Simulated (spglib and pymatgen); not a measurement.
Space group P2₁ (No. 4); a = 6.2351 Å, b = 5.8254 Å, c = 8.4399 Å, α = γ = 90.00°, β = 102.12°

| atom | site | symmetry | x | y | z |
|---|---|---|---|---|---|
| Ce | 2a | 1 | 0.3390 | 0.7996 | 0.3125 |
| Hf | 2a | 1 | 0.8083 | 0.2900 | 0.2229 |
| F | 2a | 1 | 0.4386 | 0.1235 | 0.4731 |
| F | 2a | 1 | 0.0558 | 0.0729 | 0.2247 |
| F | 2a | 1 | 0.0274 | 0.5440 | 0.2397 |
| F | 2a | 1 | 0.5537 | 0.4991 | 0.2121 |
| F | 2a | 1 | 0.2440 | 0.7973 | 0.0170 |
| F | 2a | 1 | 0.1400 | 0.7849 | 0.5360 |
| F | 2a | 1 | 0.6182 | 0.0124 | 0.2150 |

**Question.** Treat the ions as point charges Ce +3, Hf +4, F -1: what are the Madelung potentials and the lattice sum per formula unit?

**Answer.** Ewald energy -157.03 eV per CeHfF7 (-15151 kJ/mol). Potentials: Ce (2a) -26.82 V, Hf (2a) -36.63 V, F (2a at 0.439, 0.123, 0.473) 10.56 V, F (2a at 0.056, 0.073, 0.225) 12.78 V, F (2a at 0.027, 0.544, 0.240) 12.83 V, F (2a at 0.554, 0.499, 0.212) 12.85 V, F (2a at 0.244, 0.797, 0.017) 12.49 V, F (2a at 0.140, 0.785, 0.536) 12.74 V, F (2a at 0.618, 0.012, 0.215) 12.82 V (zero of potential: the cell average). This is the point-charge term alone, without repulsion, polarisation or covalency.

The structure is the DFT-relaxed one (GGA, GGA+U or r2SCAN) of Materials Project entry mp-1213837. By spglib and pymatgen, symprec 0.01 Å.
